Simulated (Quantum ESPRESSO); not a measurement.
A self-consistent single point of Ni3Si (P1, 4 atoms in the cell) with Quantum ESPRESSO.

Computed with PBE, GBRV 1.5 ultrasoft (PBE) pseudopotentials (plane waves; Quantum ESPRESSO 7.5).

The change in words: atoms moved at random. Reference geometry:
```
CELL_PARAMETERS angstrom
      3.59670     0.00000     0.00000
      0.00000     3.59670     0.00000
      0.00000     0.00000     3.59670
ATOMIC_POSITIONS crystal
  Si 0.00000 0.00000 0.00000
  Ni 0.00000 0.50000 0.50000
  Ni 0.50000 0.00000 0.50000
  Ni 0.50000 0.50000 0.00000
```

Reference input (self-consistent single point, DFT, PBE, plane waves, GBRV 1.5 ultrasoft (PBE) pseudopotentials): ecutwfc = 50 Ry; ecutrho = 400 Ry; occupations = smearing; smearing = gauss; degauss = 0.019992 Ry; potentials = {Si: si_pbe_v1.uspp.F.UPF, Ni: ni_pbe_v1.4.uspp.F.UPF}; K_POINTS = automatic 7 7 7 0 0 0; conv_thr = 1e-10 Ry. This run's input differs from it in these lines:

```diff
@@ -9,4 +9,3 @@
 &SYSTEM
-   ibrav = 1
-   A = 3.596697000
+   ibrav = 0
    nat = 4
@@ -26,8 +25,12 @@
 ATOMIC_POSITIONS {bohr}
-Si    0.000000000    0.000000000    0.000000000
-Ni    0.000000000    3.398386142    3.398386142
-Ni    3.398386142    0.000000000    3.398386142
-Ni    3.398386142    3.398386142    0.000000000
+Si   -0.002718709    0.083178899   -0.055862671
+Ni    0.041439921    3.388190983    3.441457288
+Ni    3.328861958   -0.015231567    3.465565439
+Ni    3.429189114    3.340633968   -0.054387772
 K_POINTS {automatic}
 7 7 7  0 0 0
+CELL_PARAMETERS {angstrom}
+   3.596697000     0.000000000     0.000000000
+   0.000000000     3.596697000     0.000000000
+   0.000000000     0.000000000     3.596697000
```

Log, with long lists cut:

```
     Self-consistent Calculation

     iteration #  1     ecut=    50.00 Ry     beta= 0.70

     total energy              =    -948.05427412 Ry
     estimated scf accuracy    <     142.58703674 Ry

     iteration #  2     ecut=    50.00 Ry     beta= 0.70

     total energy              =   -1039.50578029 Ry
     estimated scf accuracy    <     186.40292961 Ry

     iteration #  3     ecut=    50.00 Ry     beta= 0.70

     total energy              =   -1041.46087980 Ry
     estimated scf accuracy    <      34.97278612 Ry

   [... 12 blocks of this kind left out ...]

     iteration # 16     ecut=    50.00 Ry     beta= 0.70

     total energy              =   -1039.55635580 Ry
     estimated scf accuracy    <          3.6E-09 Ry

     iteration # 17     ecut=    50.00 Ry     beta= 0.70
     End of self-consistent calculation

     Number of k-points >= 100: set verbosity='high' to print the bands.

     the Fermi energy is    15.7519 ev

!    total energy              =   -1039.55635580 Ry
     estimated scf accuracy    <          4.6E-11 Ry
     smearing contrib. (-TS)   =      -0.00569688 Ry
     internal energy E=F+TS    =   -1039.55065892 Ry

     convergence has been achieved in  17 iterations

     Forces acting on atoms (cartesian axes, Ry/au):

     atom    1 type  1   force =    -0.00130414   -0.00776778    0.00769830
     atom    2 type  2   force =    -0.01184955    0.00326432   -0.01336297
     atom    3 type  2   force =     0.01226060   -0.00416114   -0.01601566
     atom    4 type  2   force =     0.00089309    0.00866459    0.02168033

     Total force =     0.037696     Total SCF correction =     0.000012

          total   stress  (Ry/bohr**3)                   (kbar)     P=     -127.77
  -0.00087033  -0.00000334  -0.00000545         -128.03       -0.49       -0.80
  -0.00000334  -0.00085969  -0.00000146           -0.49     -126.46       -0.21
  -0.00000545  -0.00000146  -0.00087561           -0.80       -0.21     -128.81

   JOB DONE.
```

The run converged in 17 iterations. Against the reference run the free energy rises by 9.6 meV/atom, the pressure goes from -13.42 to -12.78 GPa and the largest force goes from 0.000 to 0.601 eV/Å.

The starting cell has typed, rounded lattice constants, without a prior relaxation at this level. Its lattice was rescaled by a random factor within 2.5 % of one. For this run, on top of that: atoms moved at random. Spin polarisation is off. With a pressure of about -13 GPa the cell is away from its equilibrium volume at this level.

Cost on one core of a shared machine: roughly 2 min.
